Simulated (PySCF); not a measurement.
Gas-phase reaction: GeH₄ + SiH₄ + O₂ = H₃SiGeH₃ + 2 OH

Method: PySCF energies plus ideal-gas RRHO corrections (1 bar). † marks an energy on the PBE0/def2-TZVP geometry and frequencies. CCSD(T) freezes the core. Open shells (unrestricted): O₂ (multiplicity 3), OH (multiplicity 2); the rest are closed-shell singlets. Spin-orbit splitting is ignored; it lowers the true energy and changes the entropy of OH. Ge: all electrons, no relativistic terms. CCSD(T) isn't extrapolated to the basis-set limit.

CCSD(T)/def2-SVP† gives ΔH°(298 K) = 105 kJ.

Task: What do LDA/def2-TZVP†, PBE0/def2-SVP†, M06-2X/def2-TZVP† give?

Result: LDA/def2-TZVP†: 181 kJ; PBE0/def2-SVP†: 119 kJ; M06-2X/def2-TZVP†: 90 kJ. For scale, ΔH°(298 K) is 105 kJ at this level, 93 kJ at ωB97M-V/def2-TZVP†, and runs from -33 to 181 kJ over the 20 levels computed.
